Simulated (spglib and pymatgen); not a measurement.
An unreduced description of a crystal follows.

```
CELL_PARAMETERS angstrom
      0.55410   -13.40140     1.68010
     -7.63795    -5.50942    -4.02522
      1.44195     6.41233    -3.70719
ATOMIC_POSITIONS crystal
  As 0.16475 0.95552 0.32210
  As 0.51545 0.84252 0.32670
  As 0.31225 0.34252 0.92030
  As 0.96615 0.45552 0.92490
  F  0.58685 0.31522 0.81510
  F  0.77475 0.10532 0.25970
  F  0.89525 0.81522 0.43190
  F  0.63855 0.60532 0.98730
  Fe 0.69615 0.01472 0.33770
  Fe 0.51645 0.63542 0.55970
  Fe 0.94685 0.66572 0.65510
  Fe 0.00905 0.77732 0.33970
  Fe 0.41525 0.16572 0.59190
  Fe 0.48195 0.51472 0.90930
  Fe 0.79285 0.27732 0.90730
  Fe 0.08025 0.13542 0.68730
  O  0.81325 0.52172 0.52850
  O  0.10135 0.95042 0.44070
  O  0.12455 0.28282 0.04130
  O  0.40825 0.02172 0.71850
  O  0.35585 0.01542 0.21370
  O  0.52315 0.21902 0.29950
  O  0.13925 0.57732 0.30990
  O  0.78415 0.45042 0.80630
  O  0.67125 0.77422 0.72570
  O  0.34715 0.71902 0.94750
  O  0.37305 0.35222 0.80150
  O  0.95285 0.07732 0.93710
  O  0.20675 0.78282 0.20570
  O  0.69505 0.85222 0.44550
  O  0.06905 0.27422 0.52130
  O  0.26565 0.51542 0.03330
```

Question: Reduce this cell to its standard setting and name the space group.

Answer: Monoclinic, point group m, Pearson symbol mS64; the primitive cell holds 32 atoms. Sites, in one of the equivalent choices of origin:

Space group Cc (No. 9); a = 13.5177 Å, b = 6.7108 Å, c = 10.2418 Å, α = γ = 90.00°, β = 116.99°

| atom | site | symmetry | x | y | z |
|---|---|---|---|---|---|
| Fe | 4a | 1 | 0.4412 | 0.2342 | 0.4831 |
| Fe | 4a | 1 | 0.0585 | 0.7181 | 0.0134 |
| Fe | 4a | 1 | 0.3492 | 0.3929 | 0.1341 |
| Fe | 4a | 1 | 0.1611 | 0.1081 | 0.8715 |
| As | 4a | 1 | 0.3256 | 0.0993 | 0.6933 |
| As | 4a | 1 | 0.1740 | 0.3984 | 0.3063 |
| O | 4a | 1 | 0.4258 | 0.0411 | 0.8660 |
| O | 4a | 1 | 0.0709 | 0.4549 | 0.1334 |
| O | 4a | 1 | 0.2029 | 0.1586 | 0.6984 |
| O | 4a | 1 | 0.2942 | 0.3390 | 0.2966 |
| O | 4a | 1 | 0.3062 | 0.0932 | 0.0715 |
| O | 4a | 1 | 0.1953 | 0.5880 | 0.4298 |
| O | 4a | 1 | 0.3709 | 0.7025 | 0.1271 |
| O | 4a | 1 | 0.1303 | 0.1989 | 0.3746 |
| F | 4a | 1 | 0.0012 | 0.1542 | 0.8336 |
| F | 4a | 1 | 0.4668 | 0.4319 | 0.0435 |

The structure is the DFT-relaxed one (GGA, GGA+U or r2SCAN) of Materials Project entry mp-1224755. By spglib and pymatgen, symprec 0.01 Å.
